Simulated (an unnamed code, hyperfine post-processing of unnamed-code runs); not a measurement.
# Hyperfine shifts in NaMnP2O7 from spin-polarised DFT, part 2 of 2

How far does Mn shift the 31P, 23Na and 17O resonances of NaMnP2O7 at 320 K?

DFT, PBEsol+U, plane-wave PAW, default files, collinear spin, scalar-relativistic.

So far. Step 2 (The ferromagnetic state): Spin density in the bc plane at fractional x = 0.219, with atoms of Mn and P and Na and O within 0.2 Å of it.

### Step 3. One ion reversed at a time

Above the ordering point the moments are not free: their couplings set the Weiss constant, which scales every shift. Reversing one ion measures these couplings, and shows at once how much of each shift that ion sends.

Input file input.yaml:

```yaml
crystal:
  lattice:
    - [6.518, 0.0, 0.0]
    - [0.2485814505, 6.6523571959, 0.0]
    - [2.54875279, 0.6198805657, 6.1804047844]
  atoms:
    - { symbol: Mn, position: [0.7805077118, 0.651282779, 0.1049794407], spin: -3.4 }
    - { symbol: Mn, position: [0.2194922882, 0.348717221, 0.8950205593], spin: 3.4 }
    - { symbol: P, position: [0.7719595794, 0.1312552695, 0.2070758594] }
    - { symbol: P, position: [0.2280404206, 0.8687447305, 0.7929241406] }
    - { symbol: P, position: [0.6503397001, 0.6097478871, 0.6545984155] }
    - { symbol: P, position: [0.3496602999, 0.3902521129, 0.3454015845] }
    - { symbol: Na, position: [0.781051577, 0.0897476494, 0.7187048763] }
    - { symbol: Na, position: [0.218948423, 0.9102523506, 0.2812951237] }
    - { symbol: O, position: [0.4654590736, 0.7759952512, 0.6545772211] }
    - { symbol: O, position: [0.5345409264, 0.2240047488, 0.3454227789] }
    - { symbol: O, position: [0.8949612108, 0.3179341452, 0.0408080367] }
    - { symbol: O, position: [0.1050387892, 0.6820658548, 0.9591919633] }
    - { symbol: O, position: [0.8009820352, 0.6064534044, 0.4164337113] }
    - { symbol: O, position: [0.1990179648, 0.3935465956, 0.5835662887] }
    - { symbol: O, position: [0.8743052691, 0.0570439354, 0.3644149001] }
    - { symbol: O, position: [0.1256947309, 0.9429560646, 0.6355850999] }
    - { symbol: O, position: [0.5271288558, 0.4035291779, 0.7519295588] }
    - { symbol: O, position: [0.4728711442, 0.5964708221, 0.2480704412] }
    - { symbol: O, position: [0.726618281, 0.9693337855, 0.0823331644] }
    - { symbol: O, position: [0.273381719, 0.0306662145, 0.9176668356] }
    - { symbol: O, position: [0.7628254232, 0.6719211717, 0.8001201889] }
    - { symbol: O, position: [0.2371745768, 0.3280788283, 0.1998798111] }
magnetization:
  spin_polarized: true
kpoints:
  mp_grid: { grid: [4, 3, 4] }
scf:
  lower_state_search: "off"
  occupations: { method: fermi_dirac, width: 0.02 }
hamiltonian:
  xc: pbesol
  hubbard: [{ species: Mn, l: d, u_eff: 3.9 }]
output:
  efg:
    contact_densities: true
    quadrupole_moments_barn: { Mn: 0.33, Na: 0.104, O: -0.02558 }
  forces: false
```

Run with:

```bash
dft run input.yaml --threads 4 --pin off --max-ram 16384MiB --backend cpu --events-out ev --progress --plain --runs-dir out
```

Log:

```text
[a pick of lines, long numbers rounded; other set-up, energy and force rows are left out]
[...]
atom   1  Mn V_zz =    -2.736242   η = 0.8444   by run symmetry: allowed   C_q = -21.8335 MHz
[...]
atom   2  Mn V_zz =    -2.736643   η = 0.8444   by run symmetry: allowed   C_q = -21.8367 MHz
[...]
atom   3  P  V_zz =    +5.916136   η = 0.9057   by run symmetry: allowed
[...]
atom   4  P  V_zz =    +5.916127   η = 0.9057   by run symmetry: allowed
[...]
atom   5  P  V_zz =    +5.205095   η = 0.7482   by run symmetry: allowed
[...]
atom   6  P  V_zz =    +5.205098   η = 0.7482   by run symmetry: allowed
[...]
atom   7  Na V_zz =    +1.510981   η = 0.5284   by run symmetry: allowed   C_q = +3.7997 MHz
[...]
atom   8  Na V_zz =    +1.510981   η = 0.5284   by run symmetry: allowed   C_q = +3.7997 MHz
[...]
atom   9  O  V_zz =   +13.876171   η = 0.2732   by run symmetry: allowed   C_q = -8.5827 MHz
[...]
atom  12  O  V_zz =    +8.840593   η = 0.9668   by run symmetry: allowed   C_q = -5.4681 MHz
[...]
atom  13  O  V_zz =   +10.810221   η = 0.2009   by run symmetry: allowed   C_q = -6.6864 MHz
[...]
atom  14  O  V_zz =   +10.810259   η = 0.2009   by run symmetry: allowed   C_q = -6.6864 MHz
[...]
atom  15  O  V_zz =    +7.745406   η = 0.2762   by run symmetry: allowed   C_q = -4.7907 MHz
[...]
atom  16  O  V_zz =    +7.745390   η = 0.2762   by run symmetry: allowed   C_q = -4.7907 MHz
[...]
atom  17  O  V_zz =   +10.623340   η = 0.7776   by run symmetry: allowed   C_q = -6.5708 MHz
[...]
atom  18  O  V_zz =   +10.623338   η = 0.7776   by run symmetry: allowed   C_q = -6.5708 MHz
[...]
atom  19  O  V_zz =    +8.734628   η = 0.2498   by run symmetry: allowed   C_q = -5.4026 MHz
[...]
atom  20  O  V_zz =    +8.734645   η = 0.2498   by run symmetry: allowed   C_q = -5.4026 MHz
[...]
atom  21  O  V_zz =   +10.842213   η = 0.1094   by run symmetry: allowed   C_q = -6.7061 MHz
[...]
atom  22  O  V_zz =   +10.842250   η = 0.1094   by run symmetry: allowed   C_q = -6.7062 MHz
[...]
Occupation matrices written to <dir>
```

Run time: 39 s. Hardware: 4 threads of Intel Xeon Platinum 8488C (Sapphire Rapids), shared host; peak memory 1.7 GiB; 2.5 min of CPU time.

The parallel state has -21508.7772 eV at zero smearing. Each flip reverses one ion with all its periodic images. It gives an energy and, by half the change of the contact field, the share of that set of ions in each shift at 320 K (ppm; atoms of one site can get unlike shares):

```
atom reversed  energy (eV)  change (meV)         P(1)         P(2)         Na        O(1)         O(2)        O(3)     O(4)
          Mn1  -21508.7542          23.0  3510 / 4710  4870 / 8750  176 / 248  655 / 1180  426 / 12000  485 / 6520  39 / 66
```

In mean-field theory Θ = ΔE (S + 1) / (6 S k_B): Θ = 67 K. Couplings between an ion and its own images are missing, but in this cell they lie beyond the nearest magnetic neighbours. Θ = 0 is used for the shifts.

### Step 4. The ladder of functionals

Spin transfer to the ligands hangs on how far the functional delocalises the open shell, so other levels show how much the fields depend on it.

Contact fields (T) with all moments parallel; times on 4 threads of Intel Xeon Platinum 8488C (Sapphire Rapids), shared host.

```
              level  moment (μB)  time  P(1)  P(2)      Na   O(1)  O(2)  O(3)
PBEsol +U Mn 3.9 eV         8.00  32 s  1.96  3.24   0.101  0.437  2.96  1.67
  PBEsol +U Mn 5 eV         8.00  26 s  1.96  3.32  0.0945  0.445  2.63  1.51
   LDA +U Mn 3.9 eV         8.00  30 s  1.88  3.10   0.115  0.426  2.80  1.58
```

### Step 5. From fields to shifts

The shift is δ = B · g μB (S + 1) / (3 k_B (T − Θ)) with g = 2; at 320 K and Θ = 0 K one tesla gives 4198 ppm. The anisotropy is a sum over point dipoles on the Mn ions, scaled alike; on atoms bound to Mn, spin in their own p shell adds an anisotropy that this leaves out.

```
site  nucleus  δ_iso (ppm)  with the calculated Θ  reduced anisotropy (ppm)  asymmetry
P(1)      31P         8210                  10400                      1210       0.73
P(2)      31P        13600                  17200                     -1080       0.49
  Na     23Na          424                    536                       327       0.76
O(1)      17O         1830                   2320                      -589       0.80
O(2)      17O        12400                  15700                     -3290       0.91
O(3)      17O         7010                   8860                      3340       0.14
O(4)      17O          105                    133                      -623       0.57
O(5)      17O        -2100                  -2650                      4530       0.15
O(6)      17O        15400                  19400                      3470       0.18
O(7)      17O         9050                  11400                      3320       0.11
```

The reduced anisotropy is δ_zz − δ_iso, with zz the principal value farthest from δ_iso. The Weiss constant adds its own doubt: exchange couplings from semilocal functionals with a U can miss even their sign, and a Θ lower by 100 K would lower every shift by 24 %.

31P MAS at 9.4 T (162.2 MHz), 20 kHz, 320 K; contact and dipolar shift alone, no orbital or quadrupolar part; the isotropic lines and the strongest sidebands, 30 of 41 lines. NMR lines, with heights relative to the strongest:

```
position (ppm)        label  intensity
        7351.5      P(1) -7         38
        7474.9      P(1) -6         55
        7598.2      P(1) -5         58
        7721.5      P(1) -4         43
        7844.9      P(1) -3         63
        7968.2      P(1) -2         78
        8091.5      P(1) -1         86
        8214.8  P(1) centre         71
        8338.2      P(1) +1         52
        8461.5      P(1) +2         46
        8584.8      P(1) +3         47
        8708.2      P(1) +4         41
        8831.5      P(1) +5         31
        8954.8      P(1) +6         44
        9078.2      P(1) +7         44
        9201.5      P(1) +8         33
       12758.8      P(2) -7         37
       12882.2      P(2) -6         49
       13005.5      P(2) -5         50
       13128.8      P(2) -4         31
       13252.2      P(2) -3         51
       13375.5      P(2) -2         53
       13498.8      P(2) -1         46
       13622.2  P(2) centre         68
       13745.5      P(2) +1         88
       13868.8      P(2) +2         95
       13992.1      P(2) +3        100
       14115.5      P(2) +4         84
       14238.8      P(2) +5         62
       14362.1      P(2) +6         30
```

23Na MAS at 9.4 T (105.9 MHz), 20 kHz, 320 K; contact and dipolar shift alone, no orbital or quadrupolar part; lines under 1.5 % of the strongest are left out. Lines of the NMR spectrum (strongest = 100):

```
position (ppm)      label  intensity
          46.6      Na -2        4.9
         235.5      Na -1         31
         424.3  Na centre        100
         613.1      Na +1         25
         801.9      Na +2        7.1
```

### Step 6. What came out

```json
{"spin of Mn": "2.00", "Weiss constant, mean field (rough, not used)": "67 K", "31P contact shift at 320 K, Θ = 0 K": "8210, 13600 ppm", "23Na contact shift at 320 K, Θ = 0 K": "424 ppm", "17O contact shift at 320 K, Θ = 0 K": "1830, 12400, 7010, 105, -2100, 15400, 9050 ppm"}
```

What this shows: At 320 K the Mn moments shift 31P on P(1) by 8210 ppm, 31P on P(2) by 13600 ppm, 23Na on Na by 424 ppm, 17O on O(1) by 1830 ppm, 17O on O(2) by 12400 ppm and 17O on O(3) by 7010 ppm, scaled with a pure Curie law. No measured Weiss constant is at hand, and the one from single flips is too rough to scale with, so the shifts are given for a pure Curie law; each 30 K of Θ would move them by about 9 %. The calculated Θ of 67 K would multiply them by 1.26. Over the levels shown that keep the moment, the field at P(1) runs from 1.88 T (LDA +U Mn 3.9 eV) to 1.96 T (PBEsol +U Mn 5 eV). 1 further run of this session (trial settings, or flips that did not finish) is not shown. All this holds only well above the ordering temperature and the strongest exchange, neither of which is computed. The orbital (chemical) shift and the pseudocontact shift from g anisotropy are not included. For anions bound to the magnetic ion the point-dipole anisotropy lacks the spin in their own p orbitals, and their lines are broad and relax fast. On O(1), O(3), O(4) and O(5) total and valence fields differ by over a quarter of the total (by up to 2.8 times the total); that core part hangs on the functional and on the program's treatment of the cores, and where it exceeds the total neither size nor sign of the shift is settled. The dipole sum is for a spherical crystallite; bulk susceptibility, which broadens real lines, and quadrupolar couplings are left out.

[Logs are printed without paths, hosts, clocks, repeated set-up lines and the standing remarks that a program may print on its own settings, such as how far it seeks lower states.]

[Hosts, paths, dates, database ids (printed as entryN), source tags and the programs' standing remarks are cut or masked in the printed files.]
